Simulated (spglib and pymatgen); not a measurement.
**Sm$_{2}$Al$_{3}$Ge$_{4}$ in Cmce**

Space group Cmce (No. 64); a = 5.965 Å, b = 14.866 Å, c = 7.986 Å, α = β = γ = 90.00°

| atom | site | symmetry | x | y | z |
|---|---|---|---|---|---|
| Sm | 8f | m.. | 0.0000 | 0.3850 | 0.0799 |
| Al | 4a | 2/m.. | 0.0000 | 0.0000 | 0.0000 |
| Al | 8e | .2. | 0.2500 | 0.2159 | 0.2500 |
| Ge | 8e | .2. | 0.2500 | 0.0463 | 0.2500 |
| Ge | 8f | m.. | 0.0000 | 0.3139 | 0.4447 |

Question: Expand the sites to the full conventional cell.

Answer: 36 atoms, in fractional coordinates:

```json
[
 {"atom": "Sm", "x": "0.0000", "y": "0.1150", "z": "0.5799"},
 {"atom": "Sm", "x": "0.0000", "y": "0.3850", "z": "0.0799"},
 {"atom": "Sm", "x": "0.0000", "y": "0.6150", "z": "0.9201"},
 {"atom": "Sm", "x": "0.0000", "y": "0.8850", "z": "0.4201"},
 {"atom": "Sm", "x": "0.5000", "y": "0.1150", "z": "0.9201"},
 {"atom": "Sm", "x": "0.5000", "y": "0.3850", "z": "0.4201"},
 {"atom": "Sm", "x": "0.5000", "y": "0.6150", "z": "0.5799"},
 {"atom": "Sm", "x": "0.5000", "y": "0.8850", "z": "0.0799"},
 {"atom": "Al", "x": "0.0000", "y": "0.0000", "z": "0.0000"},
 {"atom": "Al", "x": "0.0000", "y": "0.5000", "z": "0.5000"},
 {"atom": "Al", "x": "0.5000", "y": "0.0000", "z": "0.5000"},
 {"atom": "Al", "x": "0.5000", "y": "0.5000", "z": "0.0000"},
 {"atom": "Al", "x": "0.2500", "y": "0.2159", "z": "0.2500"},
 {"atom": "Al", "x": "0.2500", "y": "0.2841", "z": "0.7500"},
 {"atom": "Al", "x": "0.2500", "y": "0.7159", "z": "0.2500"},
 {"atom": "Al", "x": "0.2500", "y": "0.7841", "z": "0.7500"},
 {"atom": "Al", "x": "0.7500", "y": "0.2159", "z": "0.2500"},
 {"atom": "Al", "x": "0.7500", "y": "0.2841", "z": "0.7500"},
 {"atom": "Al", "x": "0.7500", "y": "0.7159", "z": "0.2500"},
 {"atom": "Al", "x": "0.7500", "y": "0.7841", "z": "0.7500"},
 {"atom": "Ge", "x": "0.2500", "y": "0.0463", "z": "0.2500"},
 {"atom": "Ge", "x": "0.2500", "y": "0.4537", "z": "0.7500"},
 {"atom": "Ge", "x": "0.2500", "y": "0.5463", "z": "0.2500"},
 {"atom": "Ge", "x": "0.2500", "y": "0.9537", "z": "0.7500"},
 {"atom": "Ge", "x": "0.7500", "y": "0.0463", "z": "0.2500"},
 {"atom": "Ge", "x": "0.7500", "y": "0.4537", "z": "0.7500"},
 {"atom": "Ge", "x": "0.7500", "y": "0.5463", "z": "0.2500"},
 {"atom": "Ge", "x": "0.7500", "y": "0.9537", "z": "0.7500"},
 {"atom": "Ge", "x": "0.0000", "y": "0.1861", "z": "0.9447"},
 {"atom": "Ge", "x": "0.0000", "y": "0.3139", "z": "0.4447"},
 {"atom": "Ge", "x": "0.0000", "y": "0.6861", "z": "0.5553"},
 {"atom": "Ge", "x": "0.0000", "y": "0.8139", "z": "0.0553"},
 {"atom": "Ge", "x": "0.5000", "y": "0.1861", "z": "0.5553"},
 {"atom": "Ge", "x": "0.5000", "y": "0.3139", "z": "0.0553"},
 {"atom": "Ge", "x": "0.5000", "y": "0.6861", "z": "0.9447"},
 {"atom": "Ge", "x": "0.5000", "y": "0.8139", "z": "0.4447"}
]
```

Structure: Materials Project mp-1190248, relaxed with DFT. By spglib and pymatgen, symprec 0.01 Å.
